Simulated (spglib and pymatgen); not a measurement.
# KMnF3: a form to analyse

Space group I4/mcm (No. 140); a = b = 5.876 Å, c = 8.418 Å, α = β = γ = 90.00°

```json
[
 {"atom": "K", "site": "4b", "symmetry": "-42m", "x": "0.0000", "y": "0.5000", "z": "0.2500"},
 {"atom": "Mn", "site": "4c", "symmetry": "4/m..", "x": "0.0000", "y": "0.0000", "z": "0.0000"},
 {"atom": "F", "site": "4a", "symmetry": "422", "x": "0.0000", "y": "0.0000", "z": "0.2500"},
 {"atom": "F", "site": "8h", "symmetry": "m.2m", "x": "0.2856", "y": "0.2144", "z": "0.0000"}
]
```

Q: Treat the ions as point charges K +1, Mn +2, F -1: what are the Madelung potentials and the lattice sum per formula unit?

A: Ewald energy -42.58 eV per KMnF3 (-4109 kJ/mol). Potentials: K (4b) -9.44 V, Mn (4c) -21.17 V, F (4a) 11.12 V, F (8h) 11.13 V (zero of potential: the cell average). This is the point-charge term alone, without repulsion, polarisation or covalency.

Coordinates from mp-555359 of the Materials Project (computed, not measured). Worked out with spglib and pymatgen to 0.01 Å.
